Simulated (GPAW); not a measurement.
# Al2Te2 monolayer: work function by functional and basis, part 2 of 2

Wanted: work functions and dipole of Al2Te2 monolayer, with the cost of each level. Where a layer proves gapped, the work function hangs on where the smearing puts the Fermi level, and the band edges take its place.

GPAW 26.7.0; GPAW, PAW setups; layer in a repeated cell with vacuum, relaxation of atoms and in-plane cell (the session's first sound run).

So far, upper work function (eV): step 3 (plane waves, PBE) 4.42; step 4 (GPAW, PAW setups) 4.60; step 5 (RPBE) 4.31; step 6 (revPBE) 4.31.

## (7) Self-consistent run: xc = "LDA"

Level of this step: GPAW, PAW setups; slab in vacuum (GPAW).

The same geometry under LDA, to see how far the functional moves the levels against the vacuum.

run.py reads:

```python
import json
import numpy as np
from ase import Atoms
from gpaw import GPAW, PW

slab = Atoms(
    ['Te', 'Al', 'Al', 'Te'],
    positions=[
        [0.00000, 2.37437, 9.00000],
        [0.00000, -0.00000, 10.28160],
        [-0.00000, -0.00000, 12.85654],
        [0.00000, 2.37437, 14.13814]],
    cell=[[4.11253, 0.0, 0.0], [-2.05626, 3.56155, 0.0], [0.0, 0.0, 23.1381]],
    pbc=[True, True, False])

slab.calc = GPAW(mode=PW(400), xc='LDA', kpts={'size': (9, 9, 1), 'gamma': True},
                 occupations={'name': 'fermi-dirac', 'width': 0.05}, nbands='200%',
                 convergence={'density': 1e-05}, maxiter=200,
                 poissonsolver={'dipolelayer': 'xy'},
                 symmetry={'tolerance': 1e-3}, txt='slab.txt')
result = {}
energy = slab.get_potential_energy()
fermi = slab.calc.get_fermi_level()
v = slab.calc.get_electrostatic_potential().mean((0, 1)) - fermi
n = slab.calc.get_pseudo_density().mean((0, 1))
L = slab.cell[2, 2]
z = np.arange(len(v)) * L / len(v)
low, high = slab.positions[:, 2].min(), slab.positions[:, 2].max()
below, above = np.interp([low - 6.8, high + 6.8], z, v)
slopes = [np.interp(x, z, np.gradient(v, z)) for x in (low - 6.8, high + 6.8)]
eps = np.array([[slab.calc.get_eigenvalues(k, s) for k in range(len(slab.calc.get_ibz_k_points()))]
                for s in range(slab.calc.get_number_of_spins())]) - fermi
top, bottom = eps[eps < 0].max(), eps[eps > 0].min()
dipole = slab.get_dipole_moment()[2]
print(f'energy {energy:.4f} eV, Fermi level {fermi:.4f} eV, dipole {dipole:.5f} e A')
print(f'potential 6.8 A off the faces, from the Fermi level: lower {below:.4f} eV, upper {above:.4f} eV')
print(f'slope of the potential there: lower {slopes[0]:.5f}, upper {slopes[1]:.5f} eV/A')
print(f'nearest levels on the mesh: {top:.4f} and {bottom:.4f} eV')
print('magnetic moment', round(slab.get_magnetic_moment(), 3))
result.update(energy=energy, fermi=fermi, dipole=dipole, below=below, above=above, slopes=slopes, edges=[top, bottom],
              z=z.tolist(), v=v.tolist(), n=n.tolist(), positions=slab.positions.tolist(),
              forces=slab.get_forces(apply_constraint=False).tolist(), moments=slab.get_magnetic_moments().tolist())
json.dump(result, open('result.json', 'w'))
```

Launch:

```bash
> OMP_NUM_THREADS=1 OPENBLAS_NUM_THREADS=1 python run.py
```

The program printed:

```text
energy -17.2017 eV, Fermi level -1.4204 eV, dipole -0.00020 e A
potential 6.8 A off the faces, from the Fermi level: lower 4.6878 eV, upper 4.6818 eV
slope of the potential there: lower 0.00006, upper -0.00006 eV/A
nearest levels on the mesh: -0.9115 and 0.8778 eV
magnetic moment 0.0
```

Elapsed: 22 s, on 1 thread of Arm Neoverse V1, shared host; peak memory 0.21 GiB.

Numbers from this step:

```yaml
dipole_along_the_normal: -1.97e-4 e·Å
levels_nearest_the_fermi_level_on_the_mesh: -0.9115, 0.8778 eV from the Fermi level
upper_work_function: 4.682 eV
lower_work_function: 4.688 eV
upper_ionisation_energy: 5.593 eV
```

Electrostatic potential energy of an electron (without an applied field's), less the Fermi level, planar mean against z:

| z (Å) | electrostatic potential energy of an electron (without an applied field's), less the Fermi level, planar mean (eV) |
| --- | --- |
| 0 | 4.68 |
| 1 | 4.69 |
| 2 | 4.69 |
| 3 | 4.69 |
| 4 | 4.69 |
| 5 | 4.69 |
| 6 | 4.68 |
| 7 | 4.50 |
| 8 | 1.64 |
| 9 | -15.1 |
| 10 | -6.74 |
| 11 | 0.0826 |
| 12 | 1.13 |
| 13 | -7.09 |
| 14 | -14.5 |
| 15 | 0.318 |
| 16 | 4.40 |
| 17 | 4.67 |
| 18 | 4.68 |
| 19 | 4.68 |
| 20 | 4.68 |
| 21 | 4.68 |
| 22 | 4.68 |
| 23 | 4.68 |

The highest filled level lies 0.911 eV under the Fermi level, so the ionisation energy from the upper face is 4.682 + 0.911 = 5.593 eV, against 5.366 eV in the base run.

## (8) Self-consistent run: xc = "vdW-DF2"

The same geometry under vdW-DF2, to see how far the functional moves the levels against the vacuum (the van der Waals functionals take revPBE setups).

Edit run.py of step 7 so:

```diff
@@ -15,3 +15,3 @@
 
-slab.calc = GPAW(mode=PW(400), xc='LDA', kpts={'size': (9, 9, 1), 'gamma': True},
+slab.calc = GPAW(mode=PW(400), xc='vdW-DF2', kpts={'size': (9, 9, 1), 'gamma': True},
                  occupations={'name': 'fermi-dirac', 'width': 0.05}, nbands='200%',
```

The program printed:

```text
energy -265.0113 eV, Fermi level -1.3167 eV, dipole -0.00019 e A
potential 6.8 A off the faces, from the Fermi level: lower 4.7185 eV, upper 4.7126 eV
slope of the potential there: lower 0.00002, upper -0.00002 eV/A
nearest levels on the mesh: -1.0549 and 1.0264 eV
magnetic moment 0.0
```

It took 36 s on 1 thread; peak memory 0.44 GiB.

Numbers from this step:

| Quantity | Value |
| --- | --- |
| dipole along the normal | -1.87e-4 e·Å |
| levels nearest the Fermi level on the mesh | -1.055, 1.026 eV from the Fermi level |
| upper work function | 4.713 eV |
| lower work function | 4.718 eV |
| upper ionisation energy | 5.767 eV |

The electrostatic potential energy of an electron (without an applied field's), less the Fermi level, planar mean by z:

| z (Å) | electrostatic potential energy of an electron (without an applied field's), less the Fermi level, planar mean (eV) |
| --- | --- |
| 0.0 | 4.72 |
| 0.5 | 4.72 |
| 1.0 | 4.72 |
| 1.5 | 4.72 |
| 2.0 | 4.72 |
| 2.5 | 4.72 |
| 3.0 | 4.72 |
| 3.5 | 4.72 |
| 4.0 | 4.72 |
| 4.5 | 4.72 |
| 5.0 | 4.72 |
| 5.5 | 4.71 |
| 6.0 | 4.70 |
| 6.5 | 4.65 |
| 7.0 | 4.47 |
| 7.5 | 3.82 |
| 8.0 | 1.42 |
| 8.5 | -6.19 |
| 9.0 | -15.4 |
| 9.5 | -9.24 |
| 10.0 | -7.08 |
| 10.5 | -5.88 |
| 11.0 | -0.348 |
| 11.5 | 2.02 |
| 12.0 | 0.702 |
| 12.5 | -4.28 |
| 13.0 | -7.44 |
| 13.5 | -7.59 |
| 14.0 | -14.8 |
| 14.5 | -9.48 |
| 15.0 | 0.0657 |
| 15.5 | 3.42 |
| 16.0 | 4.36 |
| 16.5 | 4.62 |
| 17.0 | 4.69 |
| 17.5 | 4.71 |
| 18.0 | 4.71 |
| 18.5 | 4.71 |
| 19.0 | 4.71 |
| 19.5 | 4.71 |
| 20.0 | 4.71 |
| 20.5 | 4.71 |
| 21.0 | 4.71 |
| 21.5 | 4.71 |
| 22.0 | 4.71 |
| 22.5 | 4.71 |
| 23.0 | 4.71 |

The highest filled level lies 1.05 eV under the Fermi level, so the ionisation energy from the upper face is 4.713 + 1.05 = 5.767 eV, against 5.366 eV in the base run.

## (9) Real-space grid: mode = "fd"

A real-space grid is a second complete basis, so it checks the plane-wave result.

Edit run.py of step 8 so:

```diff
@@ -3,3 +3,3 @@
 from ase import Atoms
-from gpaw import GPAW, PW
+from gpaw import GPAW
 
@@ -15,3 +15,3 @@
 
-slab.calc = GPAW(mode=PW(400), xc='vdW-DF2', kpts={'size': (9, 9, 1), 'gamma': True},
+slab.calc = GPAW(mode='fd', h=0.18, xc='PBE', kpts={'size': (9, 9, 1), 'gamma': True},
                  occupations={'name': 'fermi-dirac', 'width': 0.05}, nbands='200%',
```

The program printed:

```text
energy -15.3744 eV, Fermi level -4.4220 eV, dipole 0.00048 e A
potential 6.8 A off the faces, from the Fermi level: lower 4.4250 eV, upper 4.4191 eV
slope of the potential there: lower -0.00000, upper 0.00000 eV/A
nearest levels on the mesh: -0.9490 and 0.9215 eV
magnetic moment 0.0
```

Wall time 77 s (1 thread); peak memory 0.5 GiB.

This step gave:

| Quantity | Value |
| --- | --- |
| dipole along the normal | 4.78e-4 e·Å |
| levels nearest the Fermi level on the mesh | -0.9490, 0.9215 eV from the Fermi level |
| upper work function | 4.419 eV |
| lower work function | 4.425 eV |
| upper ionisation energy | 5.368 eV |

The highest filled level lies 0.949 eV under the Fermi level, so the ionisation energy from the upper face is 4.419 + 0.949 = 5.368 eV, against 5.366 eV in the base run.

## (10) Atomic orbitals: mode = "lcao"

Atom-centred orbitals end a few angstrom from the surface, which tests how much the density's tail matters.

Edit run.py of step 9 so:

```diff
@@ -15,4 +15,4 @@
 
-slab.calc = GPAW(mode='fd', h=0.18, xc='PBE', kpts={'size': (9, 9, 1), 'gamma': True},
-                 occupations={'name': 'fermi-dirac', 'width': 0.05}, nbands='200%',
+slab.calc = GPAW(mode='lcao', basis='dzp', h=0.18, xc='PBE', kpts={'size': (9, 9, 1), 'gamma': True},
+                 occupations={'name': 'fermi-dirac', 'width': 0.05}, nbands='120%',
                  convergence={'density': 1e-05}, maxiter=200,
```

The program printed:

```text
energy -14.7074 eV, Fermi level -4.1043 eV, dipole 0.00048 e A
potential 6.8 A off the faces, from the Fermi level: lower 4.1073 eV, upper 4.1013 eV
slope of the potential there: lower -0.00000, upper -0.00000 eV/A
nearest levels on the mesh: -0.9583 and 0.9395 eV
magnetic moment 0.0
```

Wall time 53 s (1 thread); peak memory 0.32 GiB.

This step gave:

```yaml
levels_nearest_the_fermi_level_on_the_mesh: -0.9583, 0.9395 eV from the Fermi level
upper_work_function: 4.101 eV
lower_work_function: 4.107 eV
upper_ionisation_energy: 5.060 eV
```

Electrostatic potential energy of an electron (without an applied field's), less the Fermi level, planar mean against z:

| z (Å) | electrostatic potential energy of an electron (without an applied field's), less the Fermi level, planar mean (eV) |
| --- | --- |
| 0 | 4.10 |
| 1 | 4.11 |
| 2 | 4.11 |
| 3 | 4.11 |
| 4 | 4.11 |
| 5 | 4.11 |
| 6 | 4.11 |
| 7 | 4.01 |
| 8 | 1.26 |
| 9 | -15.5 |
| 10 | -7.21 |
| 11 | -0.195 |
| 12 | 0.858 |
| 13 | -7.54 |
| 14 | -15.0 |
| 15 | -0.0658 |
| 16 | 3.93 |
| 17 | 4.10 |
| 18 | 4.10 |
| 19 | 4.10 |
| 20 | 4.10 |
| 21 | 4.10 |
| 22 | 4.10 |
| 23 | 4.10 |

The highest filled level lies 0.958 eV under the Fermi level, so the ionisation energy from the upper face is 4.101 + 0.958 = 5.060 eV, against 5.366 eV in the base run.

## (11) All levels side by side

Times are for 1 thread of Arm Neoverse V1, shared host. The runs compared:

| no. | run | upper ionisation energy (eV) | time | memory (GiB) |
| --- | --- | --- | --- | --- |
| 1 | pw | 5.366 | 24 s | 0.22 |
| 2 | optPBE vdW | 5.605 | 34 s | 0.44 |
| 3 | RPBE | 5.285 | 25 s | 0.22 |
| 4 | revPBE | 5.279 | 25 s | 0.22 |
| 5 | LDA | 5.593 | 22 s | 0.21 |
| 6 | vdW DF2 | 5.767 | 36 s | 0.44 |
| 7 | fd | 5.368 | 77 s | 0.5 |
| 8 | lcao | 5.060 | 53 s | 0.32 |

## (12) Side by side

Results and costs are gathered.

This step: comparison of work functions, dipole and cost (GPAW 26.7.0).

Ladder, by row:

| step | code | work function, upper (eV) | work function, lower (eV) | dipole (e Å) | wall time (s) | peak memory (GiB) | threads |
| --- | --- | --- | --- | --- | --- | --- | --- |
| pw | GPAW | 4.418 | 4.424 | -1.89e-4 | 24.28 | 0.22 | 1 |
| optPBE-vdW | GPAW | 4.601 | 4.607 | -1.88e-4 | 34.48 | 0.44 | 1 |
| RPBE | GPAW | 4.307 | 4.313 | -1.87e-4 | 24.77 | 0.22 | 1 |
| revPBE | GPAW | 4.309 | 4.315 | -1.88e-4 | 24.62 | 0.22 | 1 |
| LDA | GPAW | 4.682 | 4.688 | -1.97e-4 | 21.74 | 0.21 | 1 |
| vdW-DF2 | GPAW | 4.713 | 4.718 | -1.87e-4 | 35.74 | 0.44 | 1 |
| fd | GPAW | 4.419 | 4.425 | 4.78e-4 | 76.82 | 0.5 | 1 |
| lcao | GPAW | 4.101 | 4.107 | 4.78e-4 | 52.86 | 0.32 | 1 |

## (13) A changed run

One more run, with changed settings.

This step: GPAW, PAW setups; slab in vacuum (GPAW 26.7.0).

Edit run.py of step 10 so:

```diff
@@ -15,5 +15,5 @@
 
-slab.calc = GPAW(mode='lcao', basis='dzp', h=0.18, xc='PBE', kpts={'size': (9, 9, 1), 'gamma': True},
-                 occupations={'name': 'fermi-dirac', 'width': 0.05}, nbands='120%',
-                 convergence={'density': 1e-05}, maxiter=200,
+slab.calc = GPAW(mode='fd', h=0.4, xc='PBE', kpts={'size': (9, 9, 1), 'gamma': True},
+                 occupations={'name': 'fermi-dirac', 'width': 0.05}, nbands='200%',
+                 convergence={'density': 1e-05}, maxiter=100,
                  poissonsolver={'dipolelayer': 'xy'},
```

The program printed:

```text
energy -16.2502 eV, Fermi level -4.4320 eV, dipole 0.00049 e A
potential 6.8 A off the faces, from the Fermi level: lower 4.4350 eV, upper 4.4290 eV
slope of the potential there: lower -0.00000, upper 0.00000 eV/A
nearest levels on the mesh: -0.9016 and 0.8785 eV
magnetic moment 0.0
```

Run time: 12 s. Hardware: 1 thread; peak memory 0.14 GiB.

The run finished. A setting was moved off its sound value on purpose, so it serves as a test and not as the result.

The fault put into the input: a grid far too coarse (mode = "fd" and h = 0.4).

The two runs compared:

| quantity | this run | sound run | difference |
| --- | --- | --- | --- |
| upper work function (eV) | 4.4290 | 4.4179 | 0.0110 |
| lower work function (eV) | 4.4350 | 4.4238 | 0.0112 |
| upper ionisation energy (eV) | 5.3306 | 5.3661 | -0.0355 |

The two runs differ clearly in the upper ionisation energy: 5.33 eV against 5.37 eV.

## (14) Outcome

- work function, upper and lower face (Fermi level placed in the gap by the smearing): 4.418 and 4.424 eV
- ionisation energy from the upper face (highest filled level on the mesh): 5.37 eV
- electron affinity from the upper face (lowest empty Kohn-Sham level on the mesh): 3.50 eV
- dipole along the normal: -1.9e-4 e Å, near the numerical noise

What this shows: With plane waves and PBE the ionisation energy from the upper face is 5.37 eV and the Kohn-Sham electron affinity 3.50 eV. The levels nearest the Fermi level on the mesh lie 1.87 eV apart, so the slab is gapped there: the smearing puts the Fermi level inside the gap, and from either face the ionisation energy is the work function plus 0.95 eV. Both are Kohn-Sham levels on the mesh, and semilocal gaps are too small, so the affinity tends to come out too large and the ionisation energy too small. Work functions of a gapped slab move with the place of the Fermi level in the gap; over the runs without a planted fault the highest filled level on the mesh lies 5.06 (lcao) to 5.77 eV (vdW-DF2) under the upper vacuum level. With elements this heavy, spin-orbit coupling can move band edges by tenths of an eV. The layer's cell and atoms come from the relaxation; spin-orbit coupling and temperature are left out.

[Logs are printed without paths, hosts, clocks, repeated set-up lines and the standing remarks that a program may print on its own settings, such as how far it seeks lower states.]

[Hosts, paths, dates, database ids (printed as entryN), source tags and the programs' standing remarks are cut or masked in the printed files.]
